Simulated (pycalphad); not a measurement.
# Effect of Cu content in Al-Cu-Mg

Source of the numbers: pycalphad with the COST 507 light-alloy database (1999); pressure 1 atm. The database dates from 1999; later assessments differ in places, in temperatures and in the compounds included. Phase fractions are per mole of atoms. Diffusion is slow at the low end, where real alloys seldom reach equilibrium.

### Question
One of these alloys has its liquidus at 818 K, its solidus at 776 K, and holds ALCU_THETA 0.44, fcc 0.31, SPHASE 0.24 at 420 K. Which?
A) Al-15.04Cu-5.042Mg (wt.%)
B) Al-7.872Cu-5.269Mg (wt.%)
C) Al-38.47Cu-4.298Mg (wt.%)

### Answer
C, Al-38.47Cu-4.298Mg (wt.%). The others: Al-7.872Cu-5.269Mg (wt.%), liquidus 885, solidus 779; Al-15.04Cu-5.042Mg (wt.%), liquidus 865, solidus 776

Database names, with the compositions (at.%) that they take in these runs: SPHASE: Al 50 Cu 25 Mg 25; ALCU_THETA: Al 67 Cu 32.
